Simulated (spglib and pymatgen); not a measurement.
## Zr3Sn in Pm-3n

Space group Pm-3n (No. 223); a = b = c = 5.639 Å, α = β = γ = 90.00°

| atom | site | symmetry | x | y | z |
|---|---|---|---|---|---|
| Zr | 6c | -4m.2 | 0.0000 | 0.5000 | 0.2500 |
| Sn | 2a | m-3. | 0.0000 | 0.0000 | 0.0000 |

In the conventional cell, repeated periodically, the Zr atom at (0.0000, 0.5000, 0.2500) of the first cell is replaced by Sc; no atom relaxes.

Task: Give the symmetry of the changed crystal and its independent sites.

Result: Tetragonal, point group -42m (order 8, from 48), Pearson symbol tP8. (No energy is implied.) Sites in one of the equivalent settings:

Space group P-4m2 (No. 115); a = 5.6387 Å, b = 5.6387 Å, c = 5.6387 Å, α = 90.00°, β = 90.00°, γ = 90.00°

| atom | site | symmetry | x | y | z |
|---|---|---|---|---|---|
| Zr | 4j | .m. | 0.2500 | 0.0000 | 0.2500 |
| Sc | 1b | -4m2 | 0.5000 | 0.5000 | 0.0000 |
| Zr | 1c | -4m2 | 0.5000 | 0.5000 | 0.5000 |
| Sn | 2g | 2mm. | 0.0000 | 0.5000 | 0.2500 |

Structure: Materials Project mp-30876, relaxed with DFT. Worked out with spglib and pymatgen to 0.01 Å.
